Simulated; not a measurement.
Reaction (SMILES): COB(F)F [difluoro(methoxy)borane] + 4 [H][H] (H2) -> B (BH3) + C (CH4) + 2 F (HF) + O (H2O)
Each molecule is optimised on its own at B3LYP-D3(BJ)/def2-TZVP, one conformer each, not searched for the lowest.
Geometry of the first species:
```xyz
8

B      0.5203     0.0419    -0.1057
F      0.6107    -1.2756    -0.2944
F      1.6246     0.7613    -0.2492
O     -0.6252     0.6558     0.2181
C     -1.8617    -0.0378     0.3927
H     -2.2224     0.1546     1.4024
H     -2.5803     0.3556    -0.3254
H     -1.7443    -1.1109     0.2434
```
Charge 0, spin multiplicity 1.

Quantity: energy of full hydrogenation (electronic energy difference), in eV. Valence correlation only, unless marked. Spin-orbit coupling is left out. No relativistic terms. CBS(X,Y): correlation extrapolated as X^-3; Hartree-Fock from the larger set.

```csv
level,program,energy of full hydrogenation (eV)
HF/STO-3G,unnamed code,4.87
HF/cc-pVTZ,unnamed code,2.64
HF/cc-pVQZ,unnamed code,2.55
PBE-D3(BJ)/def2-TZVPD,unnamed code + dftd3,2.70
revPBE-D3(BJ)/def2-TZVPD,unnamed code + dftd3,2.61
r2SCAN-D4/def2-TZVPD,unnamed code + dftd4,3.01
B3LYP-D3(BJ)/def2-TZVPD,unnamed code + dftd3,2.78
```

Problem. Estimate the value at CCSD(T)/CBS(cc-pVTZ,cc-pVQZ) as computed with an electronic-structure code.

Solution. 2.69 eV
